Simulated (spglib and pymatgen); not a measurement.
An unreduced description of a crystal follows.

```yaml
crystal:
  lattice:
    - [6.89971, 16.54914, -8.54496]
    - [0.21062, 12.51755, -6.36511]
    - [6.65464, -0.39077, 4.61654]
  atoms:
    - { symbol: Ge, position: [0.29034, 0.67014, 0.90456] }
    - { symbol: Ge, position: [0.29034, 0.17014, 0.40456] }
    - { symbol: Ge, position: [0.79034, 0.17014, 0.40456] }
    - { symbol: Ge, position: [0.29034, 0.17014, 0.90456] }
    - { symbol: Ge, position: [0.79034, 0.17014, 0.90456] }
    - { symbol: Ge, position: [0.79034, 0.67014, 0.90456] }
    - { symbol: Ge, position: [0.79034, 0.67014, 0.40456] }
    - { symbol: Ni, position: [0.79201, 0.33458, 0.06900] }
    - { symbol: Ni, position: [0.45645, 0.67014, 0.40456] }
    - { symbol: Ni, position: [0.43874, 0.13894, 0.87336] }
    - { symbol: Ni, position: [0.78867, 0.00570, 0.40456] }
    - { symbol: Ni, position: [0.20434, 0.60774, 0.87336] }
    - { symbol: Ni, position: [0.14194, 0.20134, 0.93576] }
    - { symbol: Ni, position: [0.12423, 0.67014, 0.40456] }
    - { symbol: Ni, position: [0.43874, 0.13894, 0.40456] }
    - { symbol: Ni, position: [0.37634, 0.73254, 0.93576] }
    - { symbol: Ni, position: [0.67314, 0.67014, 0.40456] }
    - { symbol: Ni, position: [0.78867, 0.00570, 0.74012] }
    - { symbol: Ni, position: [0.12089, 0.34126, 0.74012] }
    - { symbol: Ni, position: [0.14194, 0.20134, 0.40456] }
    - { symbol: Ni, position: [0.45979, 0.99902, 0.06900] }
    - { symbol: Ni, position: [0.79201, 0.33458, 0.40456] }
    - { symbol: Ni, position: [0.90754, 0.67014, 0.40456] }
    - { symbol: Ta, position: [0.09127, 0.06828, 0.40456] }
    - { symbol: Ta, position: [0.48941, 0.27200, 0.40456] }
    - { symbol: Ta, position: [0.69313, 0.46642, 0.80270] }
    - { symbol: Ta, position: [0.09127, 0.06828, 0.80270] }
    - { symbol: Ta, position: [0.48941, 0.27200, 0.00642] }
    - { symbol: Ta, position: [0.88755, 0.87386, 0.00642] }
```

**Question.** Reduce this cell to its standard setting and name the space group.

**Answer.** Cubic, point group m-3m, Pearson symbol cF116; the primitive cell holds 29 atoms. Sites, in one of the equivalent choices of origin:

Space group Fm-3m (No. 225); a = 11.4673 Å, b = 11.4673 Å, c = 11.4673 Å, α = 90.00°, β = 90.00°, γ = 90.00°

```tsv
atom	site	symmetry	x	y	z
Ta	24e	4m.m	0.0000	0.0000	0.1991
Ni	32f	.3m	0.3828	0.3828	0.3828
Ni	32f	.3m	0.1661	0.1661	0.1661
Ge	24d	m.mm	0.0000	0.2500	0.2500
Ge	4b	m-3m	0.5000	0.5000	0.5000
```

Coordinates from mp-582719 of the Materials Project (computed, not measured). (spglib and pymatgen; tolerance 0.01 Å.)
